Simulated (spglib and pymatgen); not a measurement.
Simulated powder pattern, Fe Kα, λ = 1.93735 Å (kinematic, ideal powder, no thermal factors, no anomalous dispersion; the 14 strongest lines at most, above 1 %, up to 2θ = 90°):

```
2θ (°)  I/Imax (%)
------  ----------
42.06           63
46.49           47
54.22           12
54.44           32
54.86          100
56.19          8.2
56.74           17
58.89          8.3
59.58           19
60.80          8.1
83.14           19
85.77           12
86.24          8.6
86.87           16
```

Q: To which candidate does the pattern belong?
A. Ce2Ni7, P6₃/mmc (No. 194), a = b = 4.9091 Å, c = 24.4625 Å, α = β = 90.00°, γ = 120.00°
B. CeMg, C2/m (No. 12), a = 11.2093 Å, b = 3.3851 Å, c = 5.9437 Å, α = γ = 90.00°, β = 111.52°
C. NiIr3, I4/mmm (No. 139), a = b = 3.7619 Å, c = 7.6028 Å, α = β = γ = 90.00°
D. CeMg2, Cmcm (No. 63), a = 3.0996 Å, b = 18.0166 Å, c = 5.1611 Å, α = β = γ = 90.00°

A: A, Ce2Ni7, P6₃/mmc (No. 194), a = b = 4.9091 Å, c = 24.4625 Å, α = β = 90.00°, γ = 120.00°

Other candidates: NiIr3, DFT-relaxed, Materials Project mp-1186350; CeMg2, DFT-relaxed, Materials Project mp-1039345; CeMg, DFT-relaxed, Materials Project mp-1038816.

Structure: Materials Project mp-1204381, relaxed with DFT. Worked out with spglib and pymatgen to 0.01 Å.
